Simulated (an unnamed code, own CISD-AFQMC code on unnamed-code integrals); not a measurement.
BCl2, SMILES `Cl[B-]Cl` (lower singlet) (charge -1, multiplicity 1). This singlet lies 1.21 eV below the relaxed triplet at the level frozen-core CCSD(T)/aug-cc-pVTZ // B3LYP-D3(BJ)/def2-TZVPD (unnamed code).

Z-matrix (Å, degrees):
```
B
Cl 1 1.9139
Cl 1 1.9140 2 104.06
```
Charge -1, spin multiplicity 1.

Frozen-core energies in aug-cc-pVDZ from the unnamed code at a geometry from B3LYP-D3(BJ)/def2-TZVPD; the HF reference has <S^2> = 0.00 (restricted, and unstable towards unrestricted orbitals) and the T1 diagnostic is 0.015.

```tsv
level	energy (Ha)
HF	-943.73047
MP2	-944.11325
CCSD	-944.14590
CCSD(T)	-944.16097
```

### Question
Estimate the energies of CCSDT, phaseless AFQMC, CISD trial (own CISD-AFQMC code on the unnamed code integrals; ±0.36 mHa) and CCSDT(Q), and give each level's difference from CCSDT(Q).

### Answer

| level | energy (Ha) | difference from CCSDT(Q) (mHa) |
|---|---|---|
| MP2 | -944.11325 | 50.03 |
| CCSD | -944.14590 | 17.38 |
| CCSD(T) | -944.16097 | 2.31 |
| CCSDT | -944.16207 | 1.21 |
| phaseless AFQMC, CISD trial (own CISD-AFQMC code on the unnamed code integrals; ±0.36 mHa) | -944.16341 | -0.13 |
| CCSDT(Q) | -944.16328 | 0.00 |
